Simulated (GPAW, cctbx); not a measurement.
## By hand: from a DFT structure factor to an extinction distance in Cr3PtN

Cr3PtN, Pm-3m (no. 221), a = 3.8469 Å, b = 3.8469 Å, c = 3.8469 Å, α = 90.00°, β = 90.00°, γ = 90.00°.

| atom | mult. | x | y | z |
| --- | --- | --- | --- | --- |
| Pt1 | 1 | 0 | 0 | 0 |
| Cr1 | 3 | 0 | 1/2 | 1/2 |
| N1 | 1 | 1/2 | 1/2 | 1/2 |

The structure was built from the perovskite structure type, with a starting volume within about 10 % of a database entry's, and then relaxed; it need not be the stable form.

A DFT run (GPAW, PBE, 550 eV, 6×6×6 k-points, Fermi–Dirac width 0.1 eV, spin-polarised) gives the static X-ray structure factor of 010 as 45.360 e for the conventional cell; superposed free atoms give 45.522 e. **Problem.** Find the Fourier component V of the crystal potential and the two-beam extinction distance at 80 kV in both cases.

### 1. Geometry

The cell volume is Ω = 56.93 Å³ and d(010) = 3.8469 Å, so g = 1/d = 0.2599 Å⁻¹.

### 2. The nuclei

Electrons feel nuclei as well as electrons, so the nuclear charges are summed with the same phases.

Phase sums Σ exp(2πi h·x), turned so that the total is real and positive: Pt +1.000, Cr -1.000, N -1.000. Then F_Z = 78 × (+1.000) + 24 × (-1.000) + 7 × (-1.000) = 47.00 e. The electron term has the same sign for this reflection.

### 3. Mott–Bethe

Poisson's equation, term by term, gives V = (e/4πε₀)(F_Z − F)/(πΩg²), with e/4πε₀ = 14.3996 V Å.

The prefactor is 14.3996 × 3.8469²/(π × 56.93) = 1.19145 V per electron. Free atoms: (47.00 − 45.522) × 1.19145 = 1.761 V. Crystal: (47.00 − 45.360) × 1.19145 = 1.954 V. F changes by -0.36 % and V by +11.0 %: the same 0.16 e is measured against F_Z − F = 1.5 e in place of F = 45.5 e.

### 4. Extinction distance

In the two-beam case ξ = 1/(λU) with U = 2γm₀eV/h², that is ξ = 150.41 V Å²/(γλV).

At 80 kV, λ = 0.04176 Å and γ = 1.1566. Free atoms: ξ = 1769 Å. Crystal: ξ = 1594 Å. The thickness fringes go as sin²(πt/ξ), so the two patterns slip by a quarter of a period when t|1/ξ₁ − 1/ξ₀| = 1/4, at t ≈ 403 nm. Thermal motion, absorption and many-beam coupling, left out here, change a real pattern.

### 5. Answer

V(010) is 1.95 V against 1.76 V, and ξ is 1594 against 1769 Å. Limits: static atoms, two beams; no Hubbard U on Cr.

Measured cost of the runs behind these results (Cr3PtN), on shared hosts:

| program | run | level | atoms | k-mesh | cutoff | hardware | wall time |
| --- | --- | --- | --- | --- | --- | --- | --- |
| GPAW | relaxation | PBE, spin-polarised | 5 | 5×5×5 | 900 eV | 4 MPI ranks of Arm Neoverse V1 | 58 s |
| GPAW | SCF and density | PBE, spin-polarised | 5 | 6×6×6 | 550 eV | 4 MPI ranks of Arm Neoverse V1 | 44 s |
| cctbx | structure factors | – | – | – | – | 1 thread of Arm Neoverse V1 | 0.33 s |

Each time is that of one step. Some steps read the files of earlier runs, which need not all be listed here.
